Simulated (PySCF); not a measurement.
Gas-phase reaction: SiH2(NH2)2 + Si ⇌ N2 + Si2H6

Energies from PySCF, thermal terms from the rigid-rotor harmonic-oscillator model, ideal gas at 1 bar. † marks an energy on the PBE0/def2-TZVP geometry and frequencies; other levels use their own. MP2 freezes the core. 6-31G* has spherical d functions here. Open shells (unrestricted): Si (multiplicity 3, electronic degeneracy 9); the rest are closed-shell singlets. Spin-orbit splitting is ignored; it lowers the true energy and changes the entropy of Si. B3LYP is the form with VWN-RPA correlation. No R ln 2 is added for the mirror-image form of SiH2(NH2)2. SiH2(NH2)2: computed as isolated molecules; such fragments, hydroxides, amides, oligomers or adducts are transient or little studied in the gas. MP2 isn't extrapolated to the basis-set limit; its ΔH°(298 K) is -267.0 kJ in def2-SVP and -224.8 kJ in def2-TZVPP. The harmonic model lacks anharmonicity and excited electronic states, which grow with temperature; levels with a mode under 35 cm⁻¹ are left out. Internal rotation in SiH2(NH2)2, Si2H6 is treated as a harmonic vibration of one conformer, which makes the entropy rough.

```
level               ΔE electronic, kJ  ΔH°(298 K), kJ  ΔS°(298 K), J/K  ΔG°(2500 K), kJ
------------------  -----------------  --------------  ---------------  ---------------
B3LYP/6-31G*                     -224            -261                8             -283
BLYP/def2-TZVP†                  -212            -250                7             -268
MP2/def2-SVP†                    -229            -267                7             -285
PBE/def2-TZVP†                   -199            -237                7             -255
PBE0/def2-TZVP                   -180            -218                7             -236
r2SCAN/def2-TZVP†                -187            -225                7             -243
LDA/def2-TZVP†                   -166            -203                7             -221
ωB97M-V/def2-TZVP†               -193            -231                7             -249
```
ΔH° is lowest at MP2/def2-SVP† and highest at LDA/def2-TZVP†. No reference value is set beside these.
